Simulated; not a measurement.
```
SiRh2
1.0
    3.76307     0.00000     0.00000
    0.00000     3.76307     0.00000
    0.00000     0.00000     5.88973
Rh Si
4 2
Direct
  0.00000   0.00000   0.00000
  0.50000   0.50000   0.00000
  0.50000   0.00000   0.36303
  0.00000   0.50000   0.63697
  0.50000   0.00000   0.74732
  0.00000   0.50000   0.25268
```

Problem. Give the reciprocal lattice vectors (with 2π) and the volume of the Brillouin zone.

Solution. rows in 1/Å:
```
1.6697  0.0000  0.0000
0.0000  1.6697  0.0000
0.0000  0.0000  1.0668
```

Zone volume 2.974 Å⁻³.

Problem. How many irreducible k-points remain of a Γ-centred 6×6×4 mesh, with time reversal?

Solution. 30 of 144.

Cell and atoms are relaxed ones (r2SCAN, not spin-polarised, no dispersion term). These elements were put into this structure type; it need not be a real phase. By spglib and pymatgen, symprec 0.01 Å.
